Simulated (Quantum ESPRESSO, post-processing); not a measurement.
# Complex bands of NaCaF3 (cubic perovskite type) under compression and tension, part 4 of 4

Wanted: energy, gap and decay constants of NaCaF3 (cubic perovskite type) over a range of lattice constants.

Quantum ESPRESSO 7.5; plane-wave DFT, PBE, GBRV ultrasoft pseudopotentials.

So far. Step 6 (SCF with pw.x, a = 4.397 Å): The run needed 10 iterations to bring the estimated error under 1e-09 Ry.

The structure was built from a prototype and need not be the compound's stable phase.

## Step 10: Ground state, a = 4.661 Å

The input, a4.scf.in:

```
&control
  prefix = 'a4.scf'
  outdir = './out'
  pseudo_dir = './pseudo'
  calculation = 'scf'
  tprnfor = .true.
/
&system
  ibrav = 0
  nat = 5
  ntyp = 3
  ecutwfc = 40
  ecutrho = 200
  occupations = 'fixed'
  nbnd = 24
/
&electrons
  conv_thr = 1e-09
  mixing_beta = 0.6
  electron_maxstep = 120
/
ATOMIC_SPECIES
  Na  22.9898  na_pbe_v1.5.uspp.F.UPF
  F   18.9984  f_pbe_v1.4.uspp.F.UPF
  Ca  40.0780  ca_pbe_v1.uspp.F.UPF
CELL_PARAMETERS angstrom
  4.66100000000000 0.00000000000000 0.00000000000000
  0.00000000000000 4.66100000000000 0.00000000000000
  0.00000000000000 0.00000000000000 4.66100000000000
ATOMIC_POSITIONS crystal
  Na  0.000000000000 0.000000000000 0.000000000000
  F   0.500000000000 0.500000000000 0.000000000000
  Ca  0.500000000000 0.500000000000 0.500000000000
  F   0.500000000000 0.000000000000 0.500000000000
  F   0.000000000000 0.500000000000 0.500000000000
K_POINTS automatic
  6 6 6 0 0 0
```

Launch:

```bash
> OMP_NUM_THREADS=1 mpirun -n 2 pw.x -nk 2 -in a4.scf.in > a4.scf.out
```

Log:

```text
[banner, memory and clock lines left out]
Program PWSCF v.7.5 starts
[...]
Message from routine setup:
[...]
number of electrons       =        40.00
     number of Kohn-Sham states=           24
     kinetic-energy cutoff     =      40.0000  Ry
     charge density cutoff     =     200.0000  Ry
[...]
number of k points=    20
[...]
Dense  grid:    32675 G-vectors     FFT dimensions: (  40,  40,  40)
[...]
Starting wfcs are   27 randomized atomic wfcs
[...]
estimated scf accuracy    <       0.78816961 Ry
[...]
estimated scf accuracy    <       0.58851142 Ry
[...]
estimated scf accuracy    <       0.00917735 Ry
[...]
estimated scf accuracy    <       0.00127935 Ry
[...]
estimated scf accuracy    <       0.00002088 Ry
[...]
estimated scf accuracy    <       0.00000710 Ry
[...]
estimated scf accuracy    <       0.00000054 Ry
[...]
estimated scf accuracy    <          4.2E-09 Ry
[...]
estimated scf accuracy    <       0.00000002 Ry
[...]
highest occupied, lowest unoccupied level (ev):    -0.6035    3.9720
!    total energy              =    -316.82738514 Ry
     estimated scf accuracy    <          2.1E-10 Ry
[...]
one-electron contribution =    -210.68624128 Ry
     hartree contribution      =     119.38152510 Ry
     xc contribution           =     -54.45934226 Ry
     ewald contribution        =    -171.06332670 Ry
     convergence has been achieved in  10 iterations
[...]
Total force =     0.000000     Total SCF correction =     0.000000
[...]
```

Elapsed: 11 s, on 2 MPI ranks of Intel Xeon Platinum 8488C (Sapphire Rapids), shared host; peak memory 0.22 GiB.

This step gave:

| Property | Result |
| --- | --- |
| free energy | -4310.6562 eV |
| valence top, on the run's zero | -0.6035 eV |
| conduction bottom, on the run's zero | 3.972 eV |
| gap by band count | 4.575 eV |

## Step 11: Complex band structure, a = 4.661 Å

The input, a4.cbs.in:

```
&inputcond
  outdir = './out'
  prefixl = 'a4.scf'
  band_file = 'a4.cbs'
  ikind = 0
  ewind = 4.0
  epsproj = 1e-05
  nz1 = 7
  energy0 = 9.45
  denergy = -0.35
/
3
  0.00000000 0.00000000 1.00000000
  0.50000000 0.00000000 1.00000000
  0.50000000 0.50000000 1.00000000
31
```

Launch:

```bash
> OMP_NUM_THREADS=1 mpirun -n 2 pwcond.x -in a4.cbs.in > a4.cbs.out
```

Log:

```text
[banner, memory and clock lines left out]
Program PWCOND v.7.5 starts
[citation notice left out]

[...]
./out/a4.scf.save/

     IMPORTANT: XC functional enforced from input :
     Exchange-correlation= PBE
                           (   1   4   3   4   0   0   0)
     Any further DFT definition will be discarded
     Please, verify this is what you really want

     Reading collected, re-writing distributed wavefunctions

===== INPUT FILE containing the left lead =====

     GEOMETRY:

     lattice parameter (alat)  =       8.8080  a.u.
[...]
-0.1392126   0.0000000  -0.7000000
 Left moving states:
   k1(2pi/a)   k2(2pi/a)   E-Ef (eV)
   0.0941243   0.0000000  -0.7000000
   0.0941243   0.0000000  -0.7000000
   0.1392127   0.0000000  -0.7000000

---  E-Ef =   -1.0500000  k =    0.5000000   0.5000000
---  ie =         31  ik =          3
 Nchannels of the left tip =            3
 Right moving states:
   k1(2pi/a)   k2(2pi/a)   E-Ef (eV)
  -0.3235819   0.0000000  -1.0500000
  -0.3235819   0.0000000  -1.0500000
  -0.3450788   0.0000000  -1.0500000
 Left moving states:
   k1(2pi/a)   k2(2pi/a)   E-Ef (eV)
   0.3235819   0.0000000  -1.0500000
   0.3235819   0.0000000  -1.0500000
   0.3450789   0.0000000  -1.0500000

[...]
```

It took 2.9 min on 2 MPI ranks; peak memory 0.2 GiB; 5.8 min of CPU time.

Numbers from this step:

```
peak of the smallest κ at the zone centre : 0.455 Å⁻¹
energy of the peak at the zone centre     : 2.1 eV
peak of the smallest κ at (1/2, 0)        : 0.535 Å⁻¹
```

K across = (0, 0) in the cell's reciprocal vectors; values within 0.0025 1/Å of each other count once, columns are sorted by size at each energy, a dash where no further value was kept. Table of Im kz of the slowest decaying states by energy, zero at the highest filled level of the SCF mesh:

| energy (eV) | decay 1 (Å⁻¹) | decay 2 (Å⁻¹) | decay 3 (Å⁻¹) |
| --- | --- | --- | --- |
| -1.05 | 0.43 | 0.549 | 0.812 |
| -0.70 | 0.136 | 0.341 | 0.648 |
| 0.00 | 0.216 | 0.44 | 0.597 |
| 0.35 | 0.316 | 0.601 | 0.641 |
| 1.05 | 0.409 | 0.676 | 0.742 |
| 1.40 | 0.433 | 0.68 | 0.779 |
| 2.10 | 0.455 | 0.67 | 0.822 |
| 2.45 | 0.453 | 0.661 | 0.834 |
| 2.80 | 0.441 | 0.65 | 0.84 |
| 3.50 | 0.381 | 0.63 | 0.842 |
| 3.85 | 0.326 | 0.621 | 0.838 |
| 4.55 | 0.066 | 0.606 | 0.822 |
| 4.90 | 0.598 | 0.81 | 0.886 |
| 5.60 | 0.579 | 0.777 | 0.855 |
| 5.95 | 0.568 | 0.756 | 0.837 |
| 6.30 | 0.555 | 0.731 | 0.816 |
| 7.00 | 0.069 | 0.524 | 0.668 |
| 7.35 | 0.505 | 0.626 | 0.735 |
| 8.05 | 0.456 | 0.497 | 0.66 |
| 8.40 | 0.367 | 0.424 | 0.569 |
| 9.10 | 0.331 | 0.387 | 0.463 |
| 9.45 | 0.249 | 0.312 | 0.677 |

## Step 12: The series side by side

Energy, gap and decay by lattice constant:

| a (Å) | energy over the lowest (eV a cell) | gap on the mesh (eV) | slowest κ at mid-gap (1/Å) | at k across | peak of κ at the zone centre (1/Å) |
| --- | --- | --- | --- | --- | --- |
| 4.133 | 0.677 | 5.57 | 0.441 | the zone centre | - |
| 4.265 | 0.183 | 5.35 | 0.447 | the zone centre | 0.449 |
| 4.397 | 0.000 | 5.07 | 0.451 | the zone centre | 0.452 |
| 4.529 | 0.047 | 4.81 | 0.454 | the zone centre | 0.454 |
| 4.661 | 0.262 | 4.58 | 0.454 | the zone centre | 0.455 |

## Step 13: The arithmetic

Through 10 Å of barrier T ∝ exp(−2κd) is exp(−20 × 0.441) = 0.00015 at a = 4.133 Å and exp(−20 × 0.454) = 0.00011 at 4.661 Å, interfaces aside.

## Step 14: What came out

- lattice constant of least energy: 4.431 Å
- at a = 4.133 Å: gap, slowest decay at mid-gap: 5.57 eV, 0.441 1/Å
- at a = 4.265 Å: gap, slowest decay at mid-gap: 5.35 eV, 0.447 1/Å
- at a = 4.397 Å: gap, slowest decay at mid-gap: 5.07 eV, 0.451 1/Å
- at a = 4.529 Å: gap, slowest decay at mid-gap: 4.81 eV, 0.454 1/Å
- at a = 4.661 Å: gap, slowest decay at mid-gap: 4.58 eV, 0.454 1/Å

At a = 4.397 Å, the point nearest the energy minimum, the gap is 5.07 eV and the slowest state decays with κ = 0.451 1/Å at mid-gap (PBE, GBRV ultrasoft). A third-order Birch-Murnaghan fit puts the least energy at a = 4.431 Å. As the lattice grows from 4.13 to 4.66 Å the gap falls (5.57 to 4.58 eV) and the slowest decay at mid-gap rises (0.441 to 0.454 1/Å). Of the three points across the current, the slowest decay belongs to the zone centre throughout. In a two-band model κ at mid-gap is 0.5123 √(m* E_g/4) with m* in electron masses; the values here ask for m* of 0.53 to 0.69, while κ/E_g runs from 0.079 to 0.099 1/(Å eV). κ at mid-gap is interpolated between grid points. Where the gap is indirect this mass is a fitting number, not a band mass. The cubic structure is imposed; its stability was not tested, and many such compounds tilt or take other structures. Only three points across the current were solved, and the gap is that of the SCF mesh. A semilocal gap is too small, and so are decay constants deep inside it.

[Logs are printed without paths, hosts, clocks, repeated set-up lines and the standing remarks that a program may print on its own settings, such as how far it seeks lower states.]

[Hosts, paths, dates, database ids (printed as entryN), source tags and the programs' standing remarks are cut or masked in the printed files.]

[Maps of the electrostatic potential energy from the unnamed code leave out the sawtooth potential of an applied field or a dipole correction, so their vacuum need not be flat; planar profiles and work functions include it.]
